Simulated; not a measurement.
Input (CCSD(T)/def2-QZVPPD):
A basis named .json is the Basis Set Exchange file of that set.

Input for the program:
```yaml
crystal:
  periodic: [false, false, false]
  atoms:
    - {symbol: Be, position_ang: [-0.00000000, -0.00000000, -0.91584085]}
    - {symbol: F, position_ang: [0.00000000, 0.00000000, 0.40704038]}
basis:
  gaussian:
    orbitals: def2-QZVPPD.json
total_charge: 1
magnetization: {spin_polarized: true, initial_magnetization: 2}
correlation: {method: ccsd_t, electrons: outside_noble_gas}
```

End of the output:

```
reference -3092.76664019 eV, -113.6570776746 hartree; 5, 3 occupied and 95, 97 virtual orbitals, 596 factors
second order -6.01910293 eV of doubles, -0.00000000 eV of singles
coupled cluster: 0.48 GiB planned
cycle   1  -6.32198095 eV  change    -1.1e0 eV  update   1.6e-2
cycle   2  -6.34264583 eV  change   -2.1e-2 eV  update   5.4e-3
cycle   3  -6.34408076 eV  change   -1.4e-3 eV  update   2.4e-3
cycle   4  -6.34419478 eV  change   -1.1e-4 eV  update   7.2e-4
cycle   5  -6.34428974 eV  change   -9.5e-5 eV  update   2.2e-4
cycle   6  -6.34429405 eV  change   -4.3e-6 eV  update   9.6e-5
cycle   7  -6.34430173 eV  change   -7.7e-6 eV  update   5.3e-5
cycle   8  -6.34431532 eV  change   -1.4e-5 eV  update   2.5e-5
cycle   9  -6.34431902 eV  change   -3.7e-6 eV  update   1.0e-5
cycle  10  -6.34432136 eV  change   -2.3e-6 eV  update   4.3e-6
perturbative correction -0.13079665 eV, -0.0048066883 hartree
Total energy: -3099.24175820 eV, -113.8950338725 hartree
```

This state (charge 1, triplet) is run at the relaxed geometry of the species with charge 1 and multiplicity 1, and is a spin state other than that species' own.
